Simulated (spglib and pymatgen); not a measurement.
# Tb₂InCu₂: a form to analyse

An unreduced description of a crystal follows.

```cif
data_Cu4In2Tb4
_chemical_formula_sum 'Cu4 In2 Tb4'
_space_group_name_H-M_alt 'P 1'
_space_group_IT_number 1
_cell_length_a 8.36820
_cell_length_b 7.46899
_cell_length_c 8.36821
_cell_angle_alpha 26.805
_cell_angle_beta 78.266
_cell_angle_gamma 90.000
loop_
_space_group_symop_operation_xyz
  'x, y, z'
loop_
_atom_site_label
_atom_site_type_symbol
_atom_site_fract_x
_atom_site_fract_y
_atom_site_fract_z
_atom_site_occupancy
Cu1 Cu 0.95282 0.63746 0.53898 1
Cu2 Cu 0.69264 0.87728 0.79916 1
Cu3 Cu 0.19264 0.63746 0.29916 1
Cu4 Cu 0.45282 0.39764 0.03898 1
In1 In 0.07273 0.13746 0.41907 1
In2 In 0.57273 0.13746 0.91907 1
Tb1 Tb 0.89990 0.79180 0.09190 1
Tb2 Tb 0.39990 0.13746 0.59190 1
Tb3 Tb 0.74556 0.13746 0.24624 1
Tb4 Tb 0.24556 0.48312 0.74624 1
```

Task: Reduce this cell to its standard setting and name the space group.

Result: Tetragonal, point group 4/mmm, Pearson symbol tP10; the primitive cell holds 10 atoms. Sites, in one of the equivalent choices of origin:

Space group P4/mbm (No. 127); a = 7.469 Å, b = 7.469 Å, c = 3.774 Å, α = 90.00°, β = 90.00°, γ = 90.00°

```json
[
 {"atom": "Tb", "site": "4h", "symmetry": "m.2m", "x": "0.1728", "y": "0.3272", "z": "0.5000"},
 {"atom": "In", "site": "2a", "symmetry": "4/m..", "x": "0.0000", "y": "0.0000", "z": "0.0000"},
 {"atom": "Cu", "site": "4g", "symmetry": "m.2m", "x": "0.3801", "y": "0.1199", "z": "0.0000"}
]
```

The structure is the DFT-relaxed one (GGA, GGA+U or r2SCAN) of Materials Project entry mp-1079779. By spglib and pymatgen, symprec 0.01 Å.
